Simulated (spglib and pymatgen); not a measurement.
Simulated powder pattern, Co Kα, λ = 1.79026 Å (kinematic, ideal powder, no thermal factors, no anomalous dispersion; the 14 strongest lines at most, above 1 %, up to 2θ = 90°):

| 2θ (°) | I/Imax (%) |
|---|---|
| 29.16 | 1.1 |
| 41.71 | 100 |
| 60.45 | 18 |
| 76.13 | 37 |

Problem. Pick the candidate that matches the pattern.
A. HoAu2, I4/mmm (No. 139), a = b = 3.7035 Å, c = 8.9704 Å, α = β = γ = 90.00°
B. HoAu, Pm-3m (No. 221), a = b = c = 3.5562 Å, α = β = γ = 90.00°
C. Au2S, Pn-3m, origin choice 1 (No. 224), a = b = c = 5.2740 Å, α = β = γ = 90.00°
D. HoEr, P-6m2 (No. 187), a = b = 3.5629 Å, c = 5.7215 Å, α = β = 90.00°, γ = 120.00°

Solution. B, HoAu, Pm-3m (No. 221), a = b = c = 3.5562 Å, α = β = γ = 90.00°

Other candidates: HoEr, DFT-relaxed, Materials Project mp-1223785; Au2S, DFT-relaxed, Materials Project mp-947; HoAu2, DFT-relaxed, Materials Project mp-990.

Coordinates from mp-11245 of the Materials Project (computed, not measured). (spglib and pymatgen; tolerance 0.01 Å.)
